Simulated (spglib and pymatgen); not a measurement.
Total pair distribution g(r) of the ideal crystal, all pairs weighted alike, broadened by a Gaussian of σ = 0.08 Å:

```csv
r (Å),g(r)
1.6,0.00
1.7,0.09
1.8,0.75
1.9,2.31
2.0,3.13
2.1,2.11
2.2,0.70
2.3,0.09
2.4,0.01
2.5,0.13
2.6,0.60
2.7,1.35
2.8,1.99
2.9,2.15
3.0,1.57
3.1,0.80
3.2,0.38
3.3,0.48
3.4,0.94
3.5,1.36
3.6,1.23
3.7,0.91
3.8,0.97
3.9,0.94
4.0,0.96
4.1,0.67
4.2,0.53
4.3,0.63
4.4,0.76
4.5,1.18
4.6,1.40
4.7,1.35
4.8,1.29
4.9,1.32
5.0,1.21
5.1,0.86
5.2,0.59
5.3,0.63
5.4,1.06
5.5,1.48
5.6,1.49
5.7,1.11
5.8,0.91
5.9,0.80
6.0,0.84
```

Q: Which structure gives this pair distribution?
(A) SiO2, I-43m (No. 217), a = b = c = 8.9170 Å, α = β = γ = 90.00°
(B) Ti4O7, P-1 (No. 2), a = 5.5941 Å, b = 6.9128 Å, c = 7.1227 Å, α = 64.27°, β = 71.19°, γ = 75.31°
(C) Ti4O5, I4/m (No. 87), a = b = 6.6123 Å, c = 4.1506 Å, α = β = γ = 90.00°

A: B, Ti4O7, P-1 (No. 2), a = 5.5941 Å, b = 6.9128 Å, c = 7.1227 Å, α = 64.27°, β = 71.19°, γ = 75.31°

Other candidates: Ti4O5, DFT-relaxed, Materials Project mp-10734; SiO2, DFT-relaxed, Materials Project mp-1188220.

Coordinates from mp-12205 of the Materials Project (computed, not measured). Worked out with spglib and pymatgen to 0.01 Å.
